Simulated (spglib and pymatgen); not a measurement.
# Dy3AlN structure problem

Space group Pm-3m (No. 221); a = 4.751 Å, b = 4.751 Å, c = 4.751 Å, α = 90.00°, β = 90.00°, γ = 90.00°

```
atom  site  symmetry       x       y       z
----  ----  --------  ------  ------  ------
Dy      3c    4/mm.m  0.0000  0.5000  0.5000
Al      1a      m-3m  0.0000  0.0000  0.0000
N       1b      m-3m  0.5000  0.5000  0.5000
```

Problem. Compute the powder pattern for Cu Kα radiation (λ = 1.54184 Å).

Solution. Simulated powder pattern, Cu Kα, λ = 1.54184 Å (kinematic, ideal powder, no thermal factors, no anomalous dispersion; the 30 strongest lines at most, above 1 %, up to 2θ = 90°):

| 2θ (°) | I/Imax (%) | hkl |
|---|---|---|
| 18.68 | 26 | (100) |
| 26.53 | 14 | (110) |
| 32.65 | 100 | (111) |
| 37.87 | 56 | (200) |
| 42.55 | 13 | (210) |
| 46.84 | 6.8 | (211) |
| 54.64 | 39 | (220) |
| 58.26 | 6.2 | (221)+(300) |
| 61.75 | 3.1 | (310) |
| 65.12 | 42 | (311) |
| 68.40 | 13 | (222) |
| 71.61 | 2.6 | (320) |
| 74.77 | 3.6 | (321) |
| 80.94 | 6.2 | (400) |
| 83.99 | 3.5 | (410)+(322) |
| 87.01 | 1.9 | (411)+(330) |

Coordinates from mp-1017557 of the Materials Project (computed, not measured). (spglib and pymatgen; tolerance 0.01 Å.)
